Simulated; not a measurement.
Worked example: self-consistent single point of TiO₂ (P1, 6 atoms in the cell) in the unnamed code.

Method of the run: PBE0, default PAW files made with PBE (plane waves; the unnamed code).

```xyz
6
Lattice="4.5998 0.0000 0.0000 0.0000 4.5998 0.0000 0.0000 0.0000 2.9592" Properties=species:S:1:pos:R:3 pbc="T T T"
Ti     2.2771     2.3099    -0.0078
Ti     0.0261     0.0098     1.4586
O      3.1816     3.2101     1.4879
O      1.3707     1.3929     1.4992
O      3.7324     0.8934     0.0213
O      0.9116     3.6835    -0.0205
```

Reference input (self-consistent single point, DFT, HSE06, plane waves, default PAW files made with PBE): basis.ecutwfc = 420 eV; kpoints.mp_grid.grid = 3 3 5; hamiltonian.xc = hse06; hamiltonian.pseudopotentials = {kind: paw} (the program's default PAW files); scf.occupations.method = fixed. This run's input differs from it in these lines:

Input for the unnamed code:
```diff
@@ -18,3 +18,3 @@
 hamiltonian:
-  xc: hse06
+  xc: pbe0
   pseudopotentials: { kind: paw }
```

Output, abridged:

```
   [... inner SCF lines left out ...]
SCF 1 stopped early in 4 iterations: F = -7277.259599 eV  dr2 = 1.03e-5
Functional: x = 0.75 pbe(κ = 0.804, μ = 0.2195149727645171) + 0.25 exact, c = pbe(β = 0.06672455060314922)
Exchange kernel: α = 0.2500, full range, Wigner–Seitz truncation, v(0) = 6833.2636 eV·Å³, q-mesh 3×3×5, nearest image of the exchange supercell L = 13.80 Å, …
SCF 2 stopped early in 7 iterations: F = -7276.609904 eV  dr2 = 1.78e-5
hybrid outer 1: dexx = +7.423e-2 eV, tail = 1.93e-4 eV
   [... lines left out ...]
hybrid outer 2: dexx = +5.535e-6 eV, tail = 7.63e-8 eV, Δε = 6.54e-3 eV (about 1.53e-4 eV left of the loop's levels), ΔF = 1.40e-2 eV/Å (tail 1.50e-3)
Exchange kernel: α = 0.2500, full range, Wigner–Seitz truncation, v(0) = 6833.2636 eV·Å³, q-mesh 3×3×5, nearest image of the exchange supercell L = 13.80 Å, …
SCF 4 converged in 2 iterations: F = -7276.608910 eV  dr2 = 1.74e-9
hybrid outer 3: dexx = +5.245e-9 eV, tail = 3.73e-9 eV, Δε = 1.57e-4 eV (about 3.74e-5 eV left of the loop's levels), ΔF = 1.28e-4 eV/Å (tail 3.38e-4)
hybrid SCF converged: 3 outer / 17 inner (+4 warm-up), last move |dexx| = 5.25e-9 eV, tail = 3.73e-9 eV
Stability not checked (fock_operator)
Free energy (F): -7276.608910 eV
Frozen-core exchange: fock
Internal energy: -7276.608910 eV  (E = F + TS)
E sigma→0 (E₀):  -7276.608910 eV
Fermi energy:    7.767538 eV
--- Forces (eV/Å), atoms counted from 1 ---
  atom   1  Ti     0.51990993     0.19042301    -0.02565004
  atom   2  Ti    -0.54225036     0.03442795    -0.01077333
  atom   3  O     -0.24089005    -0.47836749     0.02018256
  atom   4  O      0.57925613     0.23715782    -0.11386987
  atom   5  O     -0.19372647    -0.04322756    -0.17815553
  atom   6  O     -0.12229915     0.05964405     0.30822596
--- Stress (GPa, compression-positive) ---
       -3.063696       0.041844       0.581523
        0.041844      -3.301052      -0.313392
        0.581523      -0.313392      -4.341905
  P = ⅓ Tr σ = -3.5689 GPa (-35.689 kbar)
  The stress holds the Pulay correction. Without it, at fixed plane waves, as pw.x and ABINIT print it: P = -4.1175 GPa
```

The run converged, with 21 iterations in all over 4 SCF loops. Against the reference run the pressure goes from -3.42 to -3.57 GPa, the largest force moves little (0.635 to 0.636 eV/Å) and the gap on the mesh goes from 3.363 to 4.124 eV.

The starting cell comes from a database of computed structures (which also holds hypothetical and non-ambient phases and stackings), without a prior relaxation at this level. Its atoms were displaced at random from the sites of space group no. 136. With a pressure of about -4 GPa the cell is away from its equilibrium volume at this level. The unnamed code's pressure includes its estimate of the finite-basis (Pulay) stress. Without the estimate this run gives -4.12 GPa.

Cost on one core of a shared machine: roughly 2 min.
